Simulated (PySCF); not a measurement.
The PySCF input:
```python
from pyscf import gto, scf, dft

mol = gto.Mole()
mol.atom = '''
    B     0.70004647    0.99439565    1.02337154
    H     1.86700415    1.18348846    0.76635640
    H     0.55226165    2.15138422    0.70188544
    H     0.46951463    0.71989520    2.13914012
    C     0.31466106    0.35519733   -1.38744051
    N     0.01122921    0.01634462    0.01487759
    C    -1.45051649    0.07208607    0.20929031
    C     0.47675566   -1.35856880    0.27968277
    H    -0.17683315   -0.34411200   -2.06437442
    H     1.38710755    0.30839832   -1.56725986
    H    -0.03416762    1.35937788   -1.62110487
    H    -1.70734277   -0.20763440    1.22876346
    H    -1.95014737   -0.61320470   -0.47662127
    H    -1.81962191    1.07901953    0.02296946
    H    -0.00103253   -2.05884750   -0.40669724
    H     1.55517643   -1.42572537    0.14773087
    H     0.23384289   -1.65071778    1.29901574
'''
mol.basis = '3-21g'
mol.charge = 1
mol.spin = 1
mol.verbose = 4
mol.build()

mf = dft.UKS(mol)
mf.xc = 'r2scan'
mf.kernel()
mf.analyze()
```

**Question.** What is the computed number of basis functions (R2SCAN/3-21G (PySCF))?

**Answer.** 69

**Question.** Give the HOMO energy at the level R2SCAN/3-21G.

**Answer.** -13.89 eV

**Question.** What nuclear repulsion energy does R2SCAN/3-21G give?

**Answer.** 203.3248 Eh

**Question.** Predict the <S^2> from R2SCAN/3-21G.

**Answer.** 0.754

**Question.** Estimate the total energy that R2SCAN/3-21G returns for this input.

**Answer.** -5430.8678 eV

These values belong to the state on which the SCF converged, which isn't shown to be the lowest.

**Question.** Roughly what does it cost on one core?

**Answer.** around 11 core-seconds (rough).
